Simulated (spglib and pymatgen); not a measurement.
## Zr2Re: a form to analyse

A powder of Zr2Re is tetragonal.

Simulated powder pattern, Cu Kα, λ = 1.54184 Å (kinematic, ideal powder, no thermal factors, no anomalous dispersion; the 18 strongest lines at most, above 1 %, up to 2θ = 90°):

| 2θ (°) | I/Imax (%) |
|---|---|
| 17.86 | 44 |
| 19.87 | 12 |
| 31.49 | 35 |
| 36.17 | 20 |
| 36.23 | 58 |
| 37.26 | 63 |
| 37.32 | 21 |
| 39.66 | 100 |
| 40.38 | 12 |
| 40.67 | 60 |
| 61.62 | 28 |
| 62.22 | 16 |
| 62.36 | 17 |
| 65.74 | 12 |
| 66.60 | 12 |
| 68.88 | 12 |
| 76.90 | 13 |
| 77.43 | 13 |

**Question.** What lattice and cell parameters give these lines?

**Answer.** Centring P, a = b = 10.223 Å, c = 5.682 Å, α = β = γ = 90.00°. Lines: 17.86° (101), 19.87° (111), 31.49° (002), 36.17° (202), 36.23° (410), 37.26° (212), 37.32° (330), 39.66° (411), 40.38° (222), 40.67° (331), 61.62° (413), 62.22° (532), 62.36° (333), 65.74° (004), 66.60° (720), 68.88° (721), 76.90° (820), 77.43° (414). The structure behind the pattern has space group P4₂/mnm (No. 136); the lines alone need not fix it.

Structure: Materials Project mp-1193848, relaxed with DFT. By spglib and pymatgen, symprec 0.01 Å.
